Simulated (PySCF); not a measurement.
Gas-phase reaction: 2 GaCl2 + GaH = GaHCl2 + 2 GaCl

Energies from PySCF, thermal terms from the rigid-rotor harmonic-oscillator model, ideal gas at 1 bar. † marks an energy on the PBE0/def2-TZVP geometry and frequencies; other levels use their own. CCSD(T) freezes the core. Open shells (unrestricted): GaCl2 (multiplicity 2); the rest are closed-shell singlets. Ga: all electrons, no relativistic terms. GaCl2, GaH, GaHCl2: computed as isolated molecules; such fragments, hydroxides, amides, oligomers or adducts are transient or little studied in the gas. CCSD(T) isn't extrapolated to the basis-set limit; its ΔH°(298 K) is -293.9 kJ in def2-SVP and -300.3 kJ in def2-TZVPP. The harmonic model lacks anharmonicity and excited electronic states, which grow with temperature; levels with a mode under 35 cm⁻¹ are left out. Soft modes under 120 cm⁻¹ make the harmonic entropy rough for GaCl2.

ΔH° and ΔS° at 298 K: BLYP/def2-TZVP† -299 kJ, -24 J/K; CCSD(T)/def2-SVP† -294 kJ, -24 J/K; CCSD(T)/def2-TZVPP† -300 kJ, -24 J/K; HF/def2-TZVP† -236 kJ, -24 J/K; M06-2X/def2-TZVP† -279 kJ, -24 J/K; PBE/def2-SVP -291 kJ, -26 J/K.

Task: With the heat capacities included, give log10 K (1 bar) at 800, 1000, 1400, 2000, 2500 K from BLYP/def2-TZVP†, CCSD(T)/def2-SVP†, CCSD(T)/def2-TZVPP†, HF/def2-TZVP†, M06-2X/def2-TZVP†, PBE/def2-SVP.

Result: 
| T (K) | BLYP/def2-TZVP† | CCSD(T)/def2-SVP† | CCSD(T)/def2-TZVPP† | HF/def2-TZVP† | M06-2X/def2-TZVP† | PBE/def2-SVP |
|---|---|---|---|---|---|---|
| 800 | 18.3 | 17.9 | 18.3 | 14.1 | 16.9 | 17.6 |
| 1000 | 14.4 | 14.1 | 14.4 | 11.1 | 13.3 | 13.8 |
| 1400 | 9.9 | 9.7 | 9.9 | 7.6 | 9.2 | 9.5 |
| 2000 | 6.6 | 6.4 | 6.6 | 4.9 | 6.1 | 6.3 |
| 2500 | 5.0 | 4.9 | 5.1 | 3.7 | 4.6 | 4.8 |
